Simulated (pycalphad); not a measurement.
Source of the numbers: pycalphad with the COST 507 light-alloy database (1999); pressure 1 atm. The data set is of 1999 and partly superseded. Kinetics are ignored, which matters at the lower temperatures.

Question: How does the equilibrium phase assembly of Ti-12.03Ta (at.%) change on cooling from 2577 °C to 257 °C?

Answer: 
```csv
T (°C),phases above,phases below
1812.4,LIQUID,BCC_A2 + LIQUID
1760.6,BCC_A2 + LIQUID,BCC_A2
735.1,BCC_A2,BCC_A2 + HCP_A3
```
Changes were sought between steps of 40 K, so a narrower field can be missed.

BCC_A2 is bcc; HCP_A3 is hcp.
